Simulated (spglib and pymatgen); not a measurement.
# Y(SiPt)2: one structure

Space group I4/mmm (No. 139); a = b = 4.186 Å, c = 9.932 Å, α = β = γ = 90.00°

```csv
atom,site,symmetry,x,y,z
Y,2a,4/mmm,0.0000,0.0000,0.0000
Si,4e,4mm,0.0000,0.0000,0.3826
Pt,4d,-4m2,0.0000,0.5000,0.2500
```

Q: Compute the powder pattern for Mo Kα radiation (λ = 0.71073 Å).

A: Simulated powder pattern, Mo Kα, λ = 0.71073 Å (kinematic, ideal powder, no thermal factors, no anomalous dispersion; the 30 strongest lines at most, above 1 %, up to 2θ = 45°):

| 2θ (°) | I/Imax (%) | hkl |
|---|---|---|
| 8.21 | 43 | (002) |
| 13.79 | 18 | (110) |
| 15.73 | 6.9 | (103) |
| 16.07 | 100 | (112) |
| 16.46 | 18 | (004) |
| 19.55 | 37 | (200) |
| 21.23 | 18 | (202) |
| 21.53 | 25 | (114) |
| 22.84 | 3.1 | (105) |
| 24.79 | 3.4 | (006) |
| 25.19 | 3.7 | (213) |
| 25.66 | 22 | (204) |
| 27.79 | 14 | (220) |
| 28.48 | 19 | (116) |
| 29.02 | 7.5 | (222) |
| 31.14 | 4.2 | (310) |
| 31.77 | 6.5 | (206) |
| 32.26 | 28 | (312) |
| 32.46 | 11 | (224) |
| 33.27 | 3.9 | (008) |
| 35.42 | 12 | (314) |
| 37.58 | 3.9 | (226) |
| 38.88 | 9.4 | (208) |
| 39.70 | 4.5 | (400) |
| 40.21 | 13 | (316) |
| 43.09 | 5.6 | (332) |
| 43.24 | 4.3 | (404) |
| 43.88 | 6.3 | (228) |
| 44.35 | 5.5 | (1 1 10) |
| 44.62 | 6.0 | (420) |

Structure: Materials Project mp-3999, relaxed with DFT. By spglib and pymatgen, symprec 0.01 Å.
